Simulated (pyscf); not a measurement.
`[OH][SiH2][O][SiH3]` + `[Br][B]([Br])[Br]` → `[SiH3][O][SiH2][O][B]([Br])[Br]` + `[BrH]` (four-centre exchange; singlet surface; H–O, B–Br broken, B–O, Br–H formed). PySCF, gas phase, ωB97X-D3(BJ)/def2-SVP geometries. Energies in eV from the separated reactants.

| level | barrier | reaction energy |
|---|---|---|
| PBE/def2-TZVP | 0.34 | -0.57 |
| r²SCAN/def2-TZVP | … | … |
| B3LYP-D3(BJ)/def2-TZVP | … | -0.80 |
| PBE0-D3(BJ)/def2-TZVP | 0.17 | -0.70 |
| ωB97M-D3(BJ)/def2-TZVP | 0.30 | -0.79 |
| HF/def2-TZVP | 1.12 | -0.84 |

Problem. Some entries are withheld; supply them.

Solution. 
- r²SCAN/def2-TZVP, barrier: 0.25
- r²SCAN/def2-TZVP, reaction energy: -0.69
- B3LYP-D3(BJ)/def2-TZVP, barrier: 0.21

The functionals in the table span 0.17 eV in this barrier, from PBE0-D3(BJ) to PBE. On the reactant side the descent ends in an adduct with a B–O contact (not fully relaxed), 0.61 eV under the separated species and 0.86 eV under the saddle at ωB97X-D3(BJ)/def2-TZVP. What is counted as formed (B–O) is already present as a longer contact in the reactant adduct; forming that adduct is a step of its own. One saddle was located; it need not be the lowest between these sides. Elements up to Kr have no core potential and no relativistic terms here.
